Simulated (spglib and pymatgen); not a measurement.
Cs3MnF7 in P4/mbm

```cif
data_Cs6F14Mn2
_chemical_formula_sum 'Cs6 Mn2 F14'
_space_group_name_H-M_alt 'P4/mbm'
_space_group_IT_number 127
_space_group_name_Hall '-P 4 2ab'
_cell_length_a 8.34322
_cell_length_b 8.34322
_cell_length_c 6.21806
_cell_angle_alpha 90.000
_cell_angle_beta 90.000
_cell_angle_gamma 90.000
loop_
_atom_site_label
_atom_site_type_symbol
_atom_site_symmetry_multiplicity
_atom_site_Wyckoff_symbol
_atom_site_fract_x
_atom_site_fract_y
_atom_site_fract_z
_atom_site_occupancy
Cs1 Cs 4 h 0.30829 0.19171 0.50000 1
Cs2 Cs 2 a 0.00000 0.00000 0.00000 1
Mn1 Mn 2 d 0.00000 0.50000 0.00000 1
F1 F 8 k 0.10810 0.39190 0.20800 1
F2 F 2 b 0.50000 0.50000 0.50000 1
F3 F 4 g 0.34615 0.15385 0.00000 1
```

**Question.** How many optical modes are there at Γ, of which symmetry, and which show in IR and Raman spectra?

**Answer.** Point group 4/mmm, 22 atoms in the primitive cell, 66 modes. Γ = 4A1g + 3A2g + 3B1g + 4B2g + 5Eg + 3A1u + 7A2u + 5B1u + B2u + 13Eu. Acoustic: A2u + Eu. IR active: 6A2u + 12Eu. Raman active: 4A1g + 3B1g + 4B2g + 5Eg. Silent: 3A2g + 3A1u + 5B1u + B2u. (Labels as in phonopy's character tables, standard setting.)

The structure is the DFT-relaxed one (GGA, GGA+U or r2SCAN) of Materials Project entry mp-17040. Worked out with spglib and pymatgen to 0.01 Å.
